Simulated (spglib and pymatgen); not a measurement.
# BaOsO$_{3}$ in Pm-3m

```cif
data_BaO3Os
_chemical_formula_sum 'Ba1 Os1 O3'
_space_group_name_H-M_alt 'Pm-3m'
_space_group_IT_number 221
_space_group_name_Hall '-P 4 2 3'
_cell_length_a 4.06423
_cell_length_b 4.06423
_cell_length_c 4.06423
_cell_angle_alpha 90.000
_cell_angle_beta 90.000
_cell_angle_gamma 90.000
loop_
_atom_site_label
_atom_site_type_symbol
_atom_site_symmetry_multiplicity
_atom_site_Wyckoff_symbol
_atom_site_fract_x
_atom_site_fract_y
_atom_site_fract_z
_atom_site_occupancy
Ba1 Ba 1 a 0.00000 0.00000 0.00000 1
Os1 Os 1 b 0.50000 0.50000 0.50000 1
O1 O 3 c 0.00000 0.50000 0.50000 1
```

What layers does a cut along (211) meet, and what is the surface unit cell?

Surface mesh 5.748 Å × 7.039 Å, angle 90.0°, area 40.46 Å². The stacking repeats (up to a lateral shift) every 1.659 Å. Layers (atoms within 0.1 Å grouped), per mesh:

```csv
layer,height (Å),atoms,formal charge,gap to next (Å)
1,0.00,Os O Ba,+4,0.83
2,0.83,O2,-4,0.83
```

With formal charges Ba +2, Os +4, O -2: every repeat unit of whole layers carries a dipole, Tasker type III (polar); the ideal cut needs charge compensation.

The structure is the DFT-relaxed one (GGA, GGA+U or r2SCAN) of Materials Project entry mp-781625. (spglib and pymatgen; tolerance 0.01 Å.)
